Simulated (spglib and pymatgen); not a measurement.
TbSeClO3 structure problem

Space group Pnma (No. 62); a = 7.331 Å, b = 7.057 Å, c = 8.919 Å, α = β = γ = 90.00°

```tsv
atom	site	symmetry	x	y	z
Tb	4c	.m.	0.1059	0.2500	0.4608
Se	4c	.m.	0.2102	0.2500	0.8677
Cl	4c	.m.	0.4434	0.2500	0.3183
O	8d	1	0.1416	0.5732	0.4327
O	4c	.m.	0.2482	0.7500	0.1801
```

Q: Which reflections appear in the electron diffraction pattern down [010]?

A: one of each Friedel pair, out to 0.43 1/Å (kinematic intensities, thin crystal, no double diffraction; above 0.5 % of the strongest):

```json
[
 {"hkl": "101", "g (1/Å)": "0.177", "d (Å)": "5.664", "I (%)": "67"},
 {"hkl": "1 0 -1", "g (1/Å)": "0.177", "d (Å)": "5.664", "I (%)": "67"},
 {"hkl": "002", "g (1/Å)": "0.224", "d (Å)": "4.460", "I (%)": "48"},
 {"hkl": "102", "g (1/Å)": "0.262", "d (Å)": "3.810", "I (%)": "100"},
 {"hkl": "1 0 -2", "g (1/Å)": "0.262", "d (Å)": "3.810", "I (%)": "100"},
 {"hkl": "200", "g (1/Å)": "0.273", "d (Å)": "3.666", "I (%)": "5.2"},
 {"hkl": "201", "g (1/Å)": "0.295", "d (Å)": "3.391", "I (%)": "0.5"},
 {"hkl": "2 0 -1", "g (1/Å)": "0.295", "d (Å)": "3.391", "I (%)": "0.5"},
 {"hkl": "202", "g (1/Å)": "0.353", "d (Å)": "2.832", "I (%)": "0.7"},
 {"hkl": "2 0 -2", "g (1/Å)": "0.353", "d (Å)": "2.832", "I (%)": "0.7"},
 {"hkl": "103", "g (1/Å)": "0.363", "d (Å)": "2.755", "I (%)": "79"},
 {"hkl": "1 0 -3", "g (1/Å)": "0.363", "d (Å)": "2.755", "I (%)": "79"},
 {"hkl": "301", "g (1/Å)": "0.424", "d (Å)": "2.357", "I (%)": "13"},
 {"hkl": "3 0 -1", "g (1/Å)": "0.424", "d (Å)": "2.357", "I (%)": "13"},
 {"hkl": "203", "g (1/Å)": "0.433", "d (Å)": "2.309", "I (%)": "39"},
 {"hkl": "2 0 -3", "g (1/Å)": "0.433", "d (Å)": "2.309", "I (%)": "39"}
]
```

The structure is the DFT-relaxed one (GGA, GGA+U or r2SCAN) of Materials Project entry mp-554903. (spglib and pymatgen; tolerance 0.01 Å.)
